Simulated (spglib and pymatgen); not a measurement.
Simulated powder pattern, Fe Kα, λ = 1.93735 Å (kinematic, ideal powder, no thermal factors, no anomalous dispersion; the 14 strongest lines at most, above 1 %, up to 2θ = 90°):

| 2θ (°) | I/Imax (%) |
|---|---|
| 14.54 | 69 |
| 36.34 | 7.8 |
| 39.11 | 18 |
| 39.33 | 100 |
| 47.35 | 94 |
| 51.98 | 35 |
| 52.16 | 18 |
| 52.69 | 29 |
| 54.27 | 13 |
| 66.93 | 10 |
| 77.17 | 22 |
| 79.05 | 8.7 |
| 84.18 | 20 |
| 89.70 | 11 |

Which structure gives this pattern?
(A) K2NiO2, I4/mmm (No. 139), a = b = 3.9237 Å, c = 12.7397 Å, α = β = γ = 90.00°
(B) Lu2InNi2, Cmmm (No. 65), a = 3.8289 Å, b = 13.9890 Å, c = 3.5332 Å, α = β = γ = 90.00°
(C) KNiF3, Pm-3m (No. 221), a = b = c = 4.0081 Å, α = β = γ = 90.00°
(D) KIn9Ni2, P6/mmm (No. 191), a = b = 8.8417 Å, c = 4.3653 Å, α = β = 90.00°, γ = 120.00°

D, KIn9Ni2, P6/mmm (No. 191), a = b = 8.8417 Å, c = 4.3653 Å, α = β = 90.00°, γ = 120.00°

Other candidates: Lu2InNi2, DFT-relaxed, Materials Project mp-1068243; KNiF3, DFT-relaxed, Materials Project mp-560976; K2NiO2, DFT-relaxed, Materials Project mp-19252.

Coordinates from mp-569886 of the Materials Project (computed, not measured). By spglib and pymatgen, symprec 0.01 Å.
